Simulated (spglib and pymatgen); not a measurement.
```cif
data_Pd4Si4Sr4
_chemical_formula_sum 'Sr4 Si4 Pd4'
_space_group_name_H-M_alt 'P213'
_space_group_IT_number 198
_space_group_name_Hall 'P 2ac 2ab 3'
_cell_length_a 6.53117
_cell_length_b 6.53117
_cell_length_c 6.53117
_cell_angle_alpha 90.000
_cell_angle_beta 90.000
_cell_angle_gamma 90.000
loop_
_atom_site_label
_atom_site_type_symbol
_atom_site_symmetry_multiplicity
_atom_site_Wyckoff_symbol
_atom_site_fract_x
_atom_site_fract_y
_atom_site_fract_z
_atom_site_occupancy
Sr1 Sr 4 a 0.12940 0.12940 0.12940 1
Si1 Si 4 a 0.83861 0.83861 0.83861 1
Pd1 Pd 4 a 0.41049 0.41049 0.41049 1
```

Q: List the strongest reflections for Cu Kα1 radiation (λ = 1.54056 Å).

A: Simulated powder pattern, Cu Kα1, λ = 1.54056 Å (kinematic, ideal powder, no thermal factors, no anomalous dispersion; the 30 strongest lines at most, above 1 %, up to 2θ = 90°):

| 2θ (°) | d (Å) | I/Imax (%) | hkl |
|---|---|---|---|
| 19.20 | 4.618 | 6.7 | (110) |
| 23.57 | 3.771 | 15 | (111) |
| 27.29 | 3.266 | 3.3 | (200) |
| 30.58 | 2.921 | 100 | (201)+(210) |
| 33.58 | 2.666 | 89 | (211) |
| 38.97 | 2.309 | 1.9 | (220) |
| 41.44 | 2.177 | 13 | (221) |
| 43.80 | 2.065 | 6.5 | (310)+(301) |
| 46.05 | 1.969 | 15 | (311) |
| 50.33 | 1.811 | 5.7 | (320)+(302) |
| 52.37 | 1.746 | 53 | (321)+(312) |
| 56.30 | 1.633 | 14 | (400) |
| 58.19 | 1.584 | 13 | (401)+(410) |
| 60.05 | 1.539 | 1.5 | (411)+(330) |
| 61.87 | 1.498 | 13 | (331) |
| 65.43 | 1.425 | 16 | (412)+(421) |
| 67.17 | 1.392 | 3.6 | (332) |
| 70.59 | 1.333 | 3.6 | (422) |
| 72.27 | 1.306 | 3.9 | (430)+(403) |
| 73.94 | 1.281 | 6.4 | (413)+(510) |
| 75.59 | 1.257 | 7.4 | (333)+(511) |
| 78.86 | 1.213 | 17 | (520)+(502) |
| 80.48 | 1.192 | 5.7 | (512)+(521) |
| 83.70 | 1.155 | 6.0 | (440) |
| 85.30 | 1.137 | 3.0 | (441)+(522) |
| 86.90 | 1.120 | 2.1 | (503)+(433) |

Structure: Materials Project mp-8843, relaxed with DFT. Analysis: spglib and pymatgen, 0.01 Å.
